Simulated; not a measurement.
## Habitual settings against a tight run: Ca2Ge (Fm-3m, 3 atoms in the cell)

Self-consistent single point.

```yaml
crystal:
  lattice:
    - [0.00000, 3.55022, 3.55022]
    - [3.55022, 0.00000, 3.55022]
    - [3.55022, 3.55022, 0.00000]
  atoms:
    - { symbol: Ca, position: [0.75000, 0.75000, 0.75000] }
    - { symbol: Ca, position: [0.25000, 0.25000, 0.25000] }
    - { symbol: Ge, position: [0.00000, 0.00000, 0.00000] }
```

Method of the run: PBEsol, default PAW files made with PBE (plane waves).

Base settings: basis.ecutwfc = 420 eV; kpoints.mp_grid.grid = 7 7 7; hamiltonian.xc = pbesol; hamiltonian.pseudopotentials = {kind: paw} (the program's default PAW files); scf.occupations.method = fixed.

Tight run (finer mesh or higher cutoff; not a proven limit): basis.ecutwfc: 420 eV → 590 eV; kpoints.mp_grid.grid: 7 7 7 → 10 10 10; scf.convergence.dr2_threshold: default (1e-07 eV) → 1e-09 eV. It gave top of the valence band (on the code's own zero) 6.00 eV; gap on the k-point mesh 0.50 eV; pressure 0.22 GPa.

Quick runs, as changes from the base:
- A: the base itself
- B: basis.ecutwfc: 420 eV → 250 eV; kpoints.mp_grid.grid: 7 7 7 → 1 1 1
- C: basis.ecutwfc: 420 eV → 295 eV; kpoints.mp_grid.grid: 7 7 7 → 4 4 4
- D: basis.ecutwfc: 420 eV → 250 eV; kpoints.mp_grid.grid: 7 7 7 → 6 6 6; scf.occupations.method: fixed → fermi_dirac; scf.occupations.width: default → 0.272 eV
- E: basis.ecutwfc: 420 eV → 210 eV; kpoints.mp_grid.grid: 7 7 7 → 4 4 4; scf.convergence.dr2_threshold: default (1e-07 eV) → 0.001 eV
- F: basis.ecutwfc: 420 eV → 210 eV; kpoints.mp_grid.grid: 7 7 7 → 2 2 2; hamiltonian.xc: pbesol → lda [LDA (PW92)]
- G: kpoints.mp_grid.grid: 7 7 7 → 3 3 3; hamiltonian.xc: pbesol → b3lyp [B3LYP]
- H: kpoints.mp_grid.grid: 7 7 7 → 2 2 2; hamiltonian.xc: pbesol → hse06 [HSE06]

Energies are extrapolated to zero smearing width, which holds to low order in the width alone.

Dashes: gap of D, left out as unsure on this mesh or at this smearing; energy of F, G, H, another energy zero; count of G, H, another kind of functional, whose work the count does not hold.

Gaps are read on each run's own mesh, which may miss the band edges.

† marks runs with another functional, U, potentials or spin treatment: their distance from the tight run is not a convergence error alone.

The count of work is k-points × plane waves × bands × iterations; it is no time. 

Pressures in the table are the program's without its Pulay estimate, at a fixed set of plane waves; the tight run's value above holds the estimate.

The starting cell comes from a database of computed structures (which also holds hypothetical and non-ambient phases and stackings), without a prior relaxation at this level. Its lattice was rescaled by a random factor within 2.5 % of one.

| run | energy less tight (meV/atom) | pressure less tight (GPa) | gap on the mesh less tight (eV) | count of work / tight |
|---|---|---|---|---|
| A | 0.6 | 0.00 | 0.120 | 0.20 |
| B | 824.8 | -31.49 | 1.359 | 0.0053 |
| C | 76.5 | -3.65 | -0.011 | 0.050 |
| D | 556.4 | -20.22 | – | 0.11 |
| E | 2594.1 | -72.31 | 0.015 | 0.027 |
| F† | – | -74.86 | -0.144 | 0.012 |
| G† | – | 1.80 | 1.715 | – |
| H† | – | 1.48 | 0.537 | – |

Among the runs at the tight run's level, the energy misses run from 0.6 to 2594.1 meV/atom.

Keys are those of the program.
